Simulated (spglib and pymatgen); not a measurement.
# Zr$_{6}$FeSn$_{2}$ in P-62m

```cif
data_FeSn2Zr6
_chemical_formula_sum 'Zr6 Fe1 Sn2'
_space_group_name_H-M_alt 'P-62m'
_space_group_IT_number 189
_space_group_name_Hall 'P -6 -2'
_cell_length_a 7.97840
_cell_length_b 7.97840
_cell_length_c 3.52531
_cell_angle_alpha 90.000
_cell_angle_beta 90.000
_cell_angle_gamma 120.000
loop_
_atom_site_label
_atom_site_type_symbol
_atom_site_symmetry_multiplicity
_atom_site_Wyckoff_symbol
_atom_site_fract_x
_atom_site_fract_y
_atom_site_fract_z
_atom_site_occupancy
Zr1 Zr 3 g 0.75653 0.75653 0.50000 1
Zr2 Zr 3 f 0.00000 0.60649 0.00000 1
Fe1 Fe 1 a 0.00000 0.00000 0.00000 1
Sn1 Sn 2 d 0.33333 0.66667 0.50000 1
```

Question: Describe the stacking of atomic layers parallel to (110) and the surface mesh of an ideal cut.

Answer: Surface mesh 3.525 Å × 13.819 Å, angle 90.0°, area 48.72 Å². The stacking repeats (up to a lateral shift) every 3.989 Å. Layers (atoms within 0.1 Å grouped), per mesh:

```tsv
layer	height (Å)	atoms	gap to next (Å)
1	0.00	Zr	0.37
2	0.37	Zr2	0.72
3	1.09	Zr	0.85
4	1.94	Fe Sn2	0.97
5	2.91	Zr2	1.08
```

The structure is the DFT-relaxed one (GGA, GGA+U or r2SCAN) of Materials Project entry mp-1207263. Worked out with spglib and pymatgen to 0.01 Å.
